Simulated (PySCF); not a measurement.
Gas-phase reaction: 6 CH2Cl = 3 Cl2 + 2 H2 + 2 C3H4 (propyne)

Computed with PySCF and rigid-rotor harmonic-oscillator thermochemistry at 1 bar. † marks an energy on the PBE0/def2-TZVP geometry and frequencies; other levels use their own. CCSD(T) freezes the core. 6-31G* has spherical d functions here. Open shells (unrestricted): CH2Cl (multiplicity 2); the rest are closed-shell singlets. B3LYP is the form with VWN-RPA correlation. CH2Cl: computed as isolated molecules; such fragments, hydroxides, amides, oligomers or adducts are transient or little studied in the gas. CCSD(T) isn't extrapolated to the basis-set limit. Warning, point group unlike the PBE0 one: CH2Cl (B3LYP/6-31G*).

CCSD(T)/def2-TZVPP† gives ΔH°(298 K) = -282 kJ.

Q: What do PBE0/def2-SVP†, ωB97M-V/def2-TZVP†, B3LYP/6-31G* give?

A: PBE0/def2-SVP†: -163 kJ; ωB97M-V/def2-TZVP†: -295 kJ; B3LYP/6-31G*: -204 kJ. For scale, ΔH°(298 K) is -282 kJ at this level, -295 kJ at ωB97M-V/def2-TZVP†, and runs from -664 to 118 kJ over the 20 levels computed.
